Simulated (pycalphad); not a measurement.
CALPHAD calculation (pycalphad, COST 507 light-alloy database (1999)), 1 atm. The data set is of 1999 and partly superseded. Phase fractions are per mole of atoms.

Question: Give the equilibrium state of Zn-37.03Cu (wt.%) at 1090 K.

Answer: 
```
T = 1090.00 K, P = 101325 Pa, N = 1 mol of atoms
G = -72471 J/mol, H = 13167 J/mol, S = 78.57 J/(mol K)  (SER reference)
chemical potentials (J/mol): Zn -72459, Cu -72491
phase             fraction      x(Zn)      x(Cu)
CUZN_GAMMA          0.9296     0.6199     0.3801
LIQUID              0.0704     0.6638     0.3362
```

Database names, with the compositions (at.%) that they take in these runs: CUZN_GAMMA: Zn 62 Cu 38.
